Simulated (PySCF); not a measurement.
Gas-phase reaction: Ge2H6 + H2 → 2 GeH4

Energies from PySCF, thermal terms from the rigid-rotor harmonic-oscillator model, ideal gas at 1 bar. † marks an energy on the PBE0/def2-TZVP geometry and frequencies; other levels use their own. MP2 and CCSD(T) freeze the core. 6-31G* has spherical d functions here. All species are closed-shell singlets. B3LYP is the form with VWN-RPA correlation. Ge: all electrons, no relativistic terms. MP2 isn't extrapolated to the basis-set limit. CCSD(T) isn't extrapolated to the basis-set limit.

| level | ΔH°(298 K), kJ |
|---|---|
| B3LYP/6-31G* | [?] |
| CCSD(T)/def2-SVP† | [?] |
| HF/def2-TZVP† | -11 |
| MP2/def2-SVP† | 3 |
| MP2/def2-TZVPP† | [?] |
| PBE/def2-TZVP† | 18 |
| LDA/def2-TZVP† | 16 |
| ωB97M-V/def2-TZVP† | 12 |
| ωB97X-V/def2-TZVP† | [?] |

Task: Complete the blanks.

Result: 
- B3LYP/6-31G*, ΔH°(298 K), kJ: 11
- CCSD(T)/def2-SVP†, ΔH°(298 K), kJ: -2
- MP2/def2-TZVPP†, ΔH°(298 K), kJ: 18
- ωB97X-V/def2-TZVP†, ΔH°(298 K), kJ: 11
